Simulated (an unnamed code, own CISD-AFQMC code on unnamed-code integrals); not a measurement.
CFGeN, SMILES `N#[C][Ge][F]` (lower singlet) (charge 0, multiplicity 1). This singlet lies 2.37 eV below the relaxed triplet at the level frozen-core CCSD(T)/cc-pVTZ // B3LYP-D3(BJ)/def2-TZVP (unnamed code).

Cartesian coordinates (Å):
SMILES: [F][Ge][C]#N
```xyz
4

N     -1.9128    -0.2337    -0.3441
C     -0.8423     0.0474    -0.0101
Ge     0.8997     0.7976     0.6631
F      1.8554    -0.6113     0.2302
```
Charge 0, spin multiplicity 1.

Frozen-core correlation energies in cc-pVDZ at a geometry from B3LYP-D3(BJ)/def2-TZVP, on an HF energy of -2267.11495 Ha (<S^2> = 0.00). Wave-function levels are from the unnamed code, the walk from an own CISD-AFQMC code on the unnamed code integrals (time step 0.005/Ha, trial state from CCSD amplitudes, largest double 0.08).

```tsv
level	correlation energy (mHa)
MP2	-551.3
CCSD	-565.8
CCSD(T)	-586.1
```

What correlation energy does phaseless AFQMC give, and where does it lie among these levels?

-587.9 ± 0.4 mHa (one standard error). AFQMC minus each level: MP2 -36.6 mHa, CCSD -22.1 mHa, CCSD(T) -1.8 mHa.
